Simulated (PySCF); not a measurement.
Gas-phase reaction: 3 CH₂Cl₂ + 2 C₃H₆ (propylene) → 6 HCl + 3 C₃H₄ (allene)

Computed with PySCF (xtb for GFN2) and rigid-rotor harmonic-oscillator thermochemistry at 1 bar. The comparison is the NASA 1993 polynomial table, which mixes measured and estimated data. † marks an energy on the PBE0/def2-TZVP geometry and frequencies; other levels use their own. CCSD(T) freezes the core. 6-31G* has spherical d functions here. All species are closed-shell singlets. B3LYP is the form with VWN-RPA correlation. CCSD(T) isn't extrapolated to the basis-set limit; its ΔH°(298 K) is 223.3 kJ in def2-SVP and 240.6 kJ in def2-TZVPP. The harmonic model lacks anharmonicity and excited electronic states, which grow with temperature; levels with a mode under 35 cm⁻¹ are left out. Internal rotation in C₃H₆ (propylene) is treated as a harmonic vibration of one conformer, which makes the entropy rough.

ΔH° and ΔS° at 298 K: table 266 kJ, 508 J/K; B3LYP/def2-TZVP† 208 kJ, 509 J/K; CCSD(T)/def2-TZVPP† 241 kJ, 509 J/K; GFN2-xTB 386 kJ, 506 J/K; HF/6-31G* 315 kJ, 509 J/K.

Question: With the heat capacities included, give log10 K at 800, 1200, 1800, 2000, 2500 K for each.

Answer: 
| T (K) | table | B3LYP/def2-TZVP† | CCSD(T)/def2-TZVPP† | GFN2-xTB | HF/6-31G* |
|---|---|---|---|---|---|
| 800 | 10.0 | 13.8 | 11.7 | 2.0 | 7.0 |
| 1200 | 16.1 | 18.6 | 17.2 | 10.7 | 14.2 |
| 1800 | 20.1 | 21.7 | 20.7 | 16.3 | 18.8 |
| 2000 | 20.9 | 22.2 | 21.4 | 17.4 | 19.7 |
| 2500 | 22.2 | 23.2 | 22.5 | 19.2 | 21.3 |
Ten kJ in ΔG° is worth 0.65 decades in K at 800 K and 0.21 at 2500 K. Holding ΔH° and ΔS° at their 298 K values would give 21.0 (table), 22.2 (B3LYP/def2-TZVP†), 21.6 (CCSD(T)/def2-TZVPP†) at 2500 K.
